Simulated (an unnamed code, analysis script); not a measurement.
# Easy axis and orbital moments of CrSiTe3

Wanted: the easy axis, the anisotropy energy and the orbital moments of CrSiTe3, with the cost of each level.

Method: LDA, PAW set soft_1 (files made for PBE), in the unnamed code.

Experimental background.

For Cr2Si2Te6, rhombohedral van der Waals layered (self-flux-grown single crystal, 2 K), “Spin-phonon scattering-induced low thermal conductivity in a van der Waals layered ferromagnet Cr2Si2Te6” (2023, arxiv:2305.13268) gives, by isothermal magnetization (VSM): moment (saturation moment per Cr, field out of plane) about 2.8 μB [saturation magnetization in applied out-of-plane field, not a zero-field ordered moment …].

Report form: the programs' logs are mostly left out.

### Step 1. The starting structure

Symmetry: R-3, No. 148, trigonal system. Conventional cell: a = 6.831 Å, b = 6.831 Å, c = 21.773 Å, α = 90.00°, β = 90.00°, γ = 120.00°. Nearest to Cr lie 6 Te at 2.79 to 2.80 Å. Si has 1 Si at 2.27 Å and 3 Te at 2.53 Å nearest. Nearest to Te lie 1 Si at 2.53 Å and 2 Cr at 2.79 to 2.80 Å. Farther neighbours and most contacts between anions are not listed.

The cell comes from the Materials Project, a database of computed structures, and the real compound, where it exists, may take another one.

The cell of this run holds 10 atoms, 2 of them with a starting moment; values «a cell» refer to the cell of the run in question.

### Step 2. Collinear start 1: ferro ++

The order that a run ends on hangs on its start, so several orders are typed and the lowest is carried on.

input.yaml reads:

```yaml
crystal:
  lattice:
    - [3.4152614328, 1.9718021076, 7.2576780084]
    - [-3.4152614328, 1.9718021076, 7.2576780084]
    - [0.0, -3.9436042152, 7.2576780084]
  atoms:
    - { symbol: Cr, position: [0.6661873, 0.6661873, 0.6661873], spin: 3.0 }
    - { symbol: Cr, position: [0.3338127, 0.3338127, 0.3338127], spin: 3.0 }
    - { symbol: Si, position: [0.05220242, 0.05220242, 0.05220242] }
    - { symbol: Si, position: [0.94779758, 0.94779758, 0.94779758] }
    - { symbol: Te, position: [0.72118351, 0.07765044, 0.43974779] }
    - { symbol: Te, position: [0.43974779, 0.72118351, 0.07765044] }
    - { symbol: Te, position: [0.07765044, 0.43974779, 0.72118351] }
    - { symbol: Te, position: [0.92234956, 0.56025221, 0.27881649] }
    - { symbol: Te, position: [0.56025221, 0.27881649, 0.92234956] }
    - { symbol: Te, position: [0.27881649, 0.92234956, 0.56025221] }
magnetization:
  spin_polarized: true
kpoints:
  mp_grid: { grid: [6, 6, 6] }
hamiltonian:
  xc: lda
  pseudopotentials: { kind: paw, paw: { folder: soft_1 }, xc_functional: pbe }
scf:
  occupations: { method: fermi_dirac, width: 0.05 }
  max_iter: 120
  convergence: { dr2_threshold: 1.0e-08 }
  lower_state_search: "off"
output:
  write_density: true
  write_potential: true
  elf: true
  volumetric_format: npy
```

The run is started by

```console
$ dft run input.yaml --threads 2 --pin off --max-ram 4096MiB --backend cpu --events-out ev --progress --plain --runs-dir out
```

The job ended after 81 s (2 threads of Arm Neoverse V2, shared host; peak memory 1.4 GiB; 2.6 min of CPU time).

It ends ferromagnetic, with 3.03 μB on the largest site.

### Step 3. Collinear start 2: antiferro +-

The density is converged from the given moments; the state reached depends on that start.

input.yaml: that of step 2 with these lines changed.

```diff
@@ -7,3 +7,3 @@
     - { symbol: Cr, position: [0.6661873, 0.6661873, 0.6661873], spin: 3.0 }
-    - { symbol: Cr, position: [0.3338127, 0.3338127, 0.3338127], spin: 3.0 }
+    - { symbol: Cr, position: [0.3338127, 0.3338127, 0.3338127], spin: -3.0 }
     - { symbol: Si, position: [0.05220242, 0.05220242, 0.05220242] }
@@ -28,6 +28 @@
   lower_state_search: "off"
-output:
-  write_density: true
-  write_potential: true
-  elf: true
-  volumetric_format: npy
```

Wall time 1.8 min (2 threads); peak memory 1.5 GiB.

It ends antiferromagnetic, with 2.95 μB on the largest site.

### Step 4. The collinear states

| typed order | atoms | final state | energy (meV/atom) | largest moment (μB) |
| --- | --- | --- | --- | --- |
| ferro ++ | 10 | ferromagnetic | 0.00 | 3.03 |
| antiferro +- | 10 | antiferromagnetic | 4.42 | 2.95 |

The session goes on from the lowest state with moments found, typed ferro ++.

Spin moment in the atom's sphere by atom:

| atom | spin moment in the atom's sphere (μB) |
| --- | --- |
| Cr1 | 3.03 |
| Cr2 | 3.03 |
| Si3 | 0.02 |
| Si4 | 0.02 |
| Te5 | -0.06 |
| Te6 | -0.06 |
| Te7 | -0.06 |
| Te8 | -0.06 |
| Te9 | -0.06 |
| Te10 | -0.06 |

Tables count atoms from 1; parts of the log count from 0.

### Step 5. Moments along [001], mesh 4×4×4

Spin–orbit coupling ties the moments to the lattice. One self-consistent run is made for each direction, alike in all else, and the energies are subtracted.

input.yaml: that of step 3 with these lines changed.

```diff
@@ -6,4 +6,4 @@
   atoms:
-    - { symbol: Cr, position: [0.6661873, 0.6661873, 0.6661873], spin: 3.0 }
-    - { symbol: Cr, position: [0.3338127, 0.3338127, 0.3338127], spin: -3.0 }
+    - { symbol: Cr, position: [0.6661873, 0.6661873, 0.6661873], spin: 3.03, spin_axis: [0.0, 0.0, -1.0] }
+    - { symbol: Cr, position: [0.3338127, 0.3338127, 0.3338127], spin: 3.03, spin_axis: [0.0, 0.0, -1.0] }
     - { symbol: Si, position: [0.05220242, 0.05220242, 0.05220242] }
@@ -16,9 +16,7 @@
     - { symbol: Te, position: [0.27881649, 0.92234956, 0.56025221] }
-magnetization:
-  spin_polarized: true
 kpoints:
-  mp_grid: { grid: [6, 6, 6] }
+  mp_grid: { grid: [4, 4, 4] }
 hamiltonian:
   xc: lda
-  pseudopotentials: { kind: paw, paw: { folder: soft_1 }, xc_functional: pbe }
+  pseudopotentials: { kind: paw_fr, paw: { folder: soft_1 }, xc_functional: pbe }
 scf:
@@ -28 +26,12 @@
   lower_state_search: "off"
+basis:
+  ecutwfc: 420.0
+magnetization:
+  noncollinear: true
+  spin_orbit: true
+output:
+  hubbard: { sites: [{ species: Cr, l: d }] }
+  write_density: true
+  write_potential: true
+  elf: true
+  volumetric_format: npy
```

Elapsed: 4 min, on 2 threads; peak memory 2.4 GiB.

It ends ferromagnetic, with 3.04 μB on the largest site. The orbital moment of Cr no. 1 has a size of 0.015 μB.

Orbital moment of the d or f shell by atom:

| atom | x (μB) | y (μB) | z (μB) | size |
| --- | --- | --- | --- | --- |
| Cr1 | 0.0000 | 0.0000 | -0.0149 | 0.0149 |
| Cr2 | 0.0000 | 0.0000 | -0.0149 | 0.0149 |

### Step 6. Moments along [100], mesh 4×4×4

input.yaml, the sections that differ from step 5:

```yaml
crystal:
  lattice:
    - [3.4152614328, 1.9718021076, 7.2576780084]
    - [-3.4152614328, 1.9718021076, 7.2576780084]
    - [0.0, -3.9436042152, 7.2576780084]
  atoms:
    - { symbol: Cr, position: [0.6661873, 0.6661873, 0.6661873], spin: 3.03, spin_axis: [-0.5, 0.866025, 0.0] }
    - { symbol: Cr, position: [0.3338127, 0.3338127, 0.3338127], spin: 3.03, spin_axis: [-0.5, 0.866025, 0.0] }
    - { symbol: Si, position: [0.05220242, 0.05220242, 0.05220242] }
    - { symbol: Si, position: [0.94779758, 0.94779758, 0.94779758] }
    - { symbol: Te, position: [0.72118351, 0.07765044, 0.43974779] }
    - { symbol: Te, position: [0.43974779, 0.72118351, 0.07765044] }
    - { symbol: Te, position: [0.07765044, 0.43974779, 0.72118351] }
    - { symbol: Te, position: [0.92234956, 0.56025221, 0.27881649] }
    - { symbol: Te, position: [0.56025221, 0.27881649, 0.92234956] }
    - { symbol: Te, position: [0.27881649, 0.92234956, 0.56025221] }
output:
  hubbard: { sites: [{ species: Cr, l: d }] }
# kpoints, hamiltonian, scf, basis, magnetization: as in step 5
```

It took 9.5 min on 2 threads; peak memory 3.4 GiB.

It ends ferromagnetic, with 3.04 μB on the largest site. The orbital moment of Cr no. 1 has a size of 0.054 μB.

### Step 7. Moments along [120], mesh 4×4×4

input.yaml: that of step 6 with these lines changed.

```diff
@@ -6,4 +6,4 @@
   atoms:
-    - { symbol: Cr, position: [0.6661873, 0.6661873, 0.6661873], spin: 3.03, spin_axis: [-0.5, 0.866025, 0.0] }
-    - { symbol: Cr, position: [0.3338127, 0.3338127, 0.3338127], spin: 3.03, spin_axis: [-0.5, 0.866025, 0.0] }
+    - { symbol: Cr, position: [0.6661873, 0.6661873, 0.6661873], spin: 3.03, spin_axis: [0.866025, 0.5, 0.0] }
+    - { symbol: Cr, position: [0.3338127, 0.3338127, 0.3338127], spin: 3.03, spin_axis: [0.866025, 0.5, 0.0] }
     - { symbol: Si, position: [0.05220242, 0.05220242, 0.05220242] }
```

Elapsed: 9.4 min, on 2 threads; peak memory 3.4 GiB.

It ends ferromagnetic, with 3.04 μB on the largest site. The orbital moment of Cr no. 1 has a size of 0.054 μB.

### Step 8. Moments along [001], mesh 5×5×5

The anisotropy is a small difference of large sums over k, so the mesh is changed to 5×5×5.

input.yaml: that of step 7 with these lines changed.

```diff
@@ -6,4 +6,4 @@
   atoms:
-    - { symbol: Cr, position: [0.6661873, 0.6661873, 0.6661873], spin: 3.03, spin_axis: [0.866025, 0.5, 0.0] }
-    - { symbol: Cr, position: [0.3338127, 0.3338127, 0.3338127], spin: 3.03, spin_axis: [0.866025, 0.5, 0.0] }
+    - { symbol: Cr, position: [0.6661873, 0.6661873, 0.6661873], spin: 3.03, spin_axis: [0.0, 0.0, -1.0] }
+    - { symbol: Cr, position: [0.3338127, 0.3338127, 0.3338127], spin: 3.03, spin_axis: [0.0, 0.0, -1.0] }
     - { symbol: Si, position: [0.05220242, 0.05220242, 0.05220242] }
@@ -17,3 +17,3 @@
 kpoints:
-  mp_grid: { grid: [4, 4, 4] }
+  mp_grid: { grid: [5, 5, 5] }
 hamiltonian:
```

Wall time 6.6 min (2 threads); peak memory 2.8 GiB.

It ends ferromagnetic, with 3.04 μB on the largest site. The orbital moment of Cr no. 1 has a size of 0.015 μB.

### Step 9. Moments along [120], mesh 5×5×5

input.yaml: that of step 8 with these lines changed.

```diff
@@ -6,4 +6,4 @@
   atoms:
-    - { symbol: Cr, position: [0.6661873, 0.6661873, 0.6661873], spin: 3.03, spin_axis: [0.0, 0.0, -1.0] }
-    - { symbol: Cr, position: [0.3338127, 0.3338127, 0.3338127], spin: 3.03, spin_axis: [0.0, 0.0, -1.0] }
+    - { symbol: Cr, position: [0.6661873, 0.6661873, 0.6661873], spin: 3.03, spin_axis: [0.866025, 0.5, 0.0] }
+    - { symbol: Cr, position: [0.3338127, 0.3338127, 0.3338127], spin: 3.03, spin_axis: [0.866025, 0.5, 0.0] }
     - { symbol: Si, position: [0.05220242, 0.05220242, 0.05220242] }
```

Wall time 20 min (2 threads); peak memory 3.8 GiB.

The run was cut off at the time left to it in the session, and no result is taken from it.

### Step 10. Moments 45 degrees from [001], mesh 5×5×5

input.yaml: that of step 9 with these lines changed.

```diff
@@ -6,4 +6,4 @@
   atoms:
-    - { symbol: Cr, position: [0.6661873, 0.6661873, 0.6661873], spin: 3.03, spin_axis: [0.866025, 0.5, 0.0] }
-    - { symbol: Cr, position: [0.3338127, 0.3338127, 0.3338127], spin: 3.03, spin_axis: [0.866025, 0.5, 0.0] }
+    - { symbol: Cr, position: [0.6661873, 0.6661873, 0.6661873], spin: 3.03, spin_axis: [-0.353553, 0.612372, -0.707107] }
+    - { symbol: Cr, position: [0.3338127, 0.3338127, 0.3338127], spin: 3.03, spin_axis: [-0.353553, 0.612372, -0.707107] }
     - { symbol: Si, position: [0.05220242, 0.05220242, 0.05220242] }
```

Wall time 18 min (2 threads); peak memory 3.8 GiB.

The run was cut off at the time left to it in the session, and no result is taken from it.

The spin–orbit runs not shown (2) differ from those above in the direction alone.

### Step 11. Levels side by side

Moments typed 45 degrees from [001] turned away from that direction in at least one run, so that direction is left out.

Directions (Cartesian, up to a sign that does not matter): [001] = (0, 0, -1); [100] = (-0.5, 0.866, 0); [120] = (0.866, 0.5, 0).

Energies by direction:

```
         method           basis   mesh  smearing (eV)  E [001] (meV/cell)  E [100] (meV/cell)  E [120] (meV/cell)  cost of the runs that converged (core minutes)
self-consistent  PAW set soft_1  4x4x4           0.05                   0              0.5524              0.5524                                           83.67
self-consistent  PAW set soft_1  5x5x5           0.05                   0              0.5239                   -                                           50.35
```

Atoms are numbered from 1 in the order of the input (the log counts from 0); those that repeat these sizes, with either sign, are left out. Spin and orbital moments of the d and f shells:

| method | basis | mesh | direction | atom | shell spin along it (μB) | orbital moment along it (μB) |
| --- | --- | --- | --- | --- | --- | --- |
| self-consistent | PAW set soft_1 | 4x4x4 | [001] | Cr no. 1 | 3.289 | 0.0149 |
| self-consistent | PAW set soft_1 | 4x4x4 | [100] | Cr no. 1 | 3.288 | 0.0545 |
| self-consistent | PAW set soft_1 | 4x4x4 | [120] | Cr no. 1 | 3.288 | 0.0545 |
| self-consistent | PAW set soft_1 | 5x5x5 | [001] | Cr no. 1 | 3.288 | 0.015 |
| self-consistent | PAW set soft_1 | 5x5x5 | [100] | Cr no. 1 | 3.287 | 0.0546 |

### Step 12. Results

```
easy direction among those tried, spin–orbit part        : [001]
hardest less easiest direction, mesh 4x4x4               : 0.552 meV a cell of 10 atoms
orbital moment of Cr no. 1 along its axis, moments [001] : 0.0149 μB
```

**Reading.** The easy direction among those tried is [001], by 0.552 meV a cell against the hardest one tried, on the mesh 4x4x4. On Cr no. 1 the orbital moment's part along the typed axis, for moments [001], is parallel to the spin, 0.45 % of it. The computed spin is that inside the atom's sphere, and the spin state or order of the run can differ from the sample's. Where the measured value is a saturation moment an atom, the cell's net moment is the closer match: 3 μB a magnetic atom. Only a few collinear orders of small cells were compared at the start, and the real order can be another. Magnetic dipole terms are not in these energies. Point dipoles of the size of the site spins, for a spherical sample, add -0.038 meV for «[100]» and -0.038 meV for «[120]» against «[001]», which leaves the lowest direction as it is. In doubt: the program's search for lower states was switched off, so a lower magnetic state than those reached may exist.

Comparison with the measured values:

```
        quantity  measured  spin moment (collinear run)  spin plus orbital moment (spin–orbit run)
moment (Cr) (μB)       2.8                3.03 (+8.3 %)                              3.05 (+9.1 %)
```

Measured values from arxiv:2305.13268 (2023).

How well it matches: For the moment, of the levels listed nearest comes spin moment (collinear run) (+8.3 %) and farthest spin plus orbital moment (spin–orbit run) (+9.1 %). No cell relaxation is part of this session.

[Logs and program files are shortened in this print: banners, set-up blocks, solver, clock and traceback lines can be left out without a mark of their own.]

[Logs are printed without paths, hosts, clocks, repeated set-up lines and the standing remarks that a program may print on its own settings, such as how far it seeks lower states.]

[Hosts, paths, dates, database ids (printed as entryN), source tags and the programs' standing remarks are cut or masked in the printed files.]
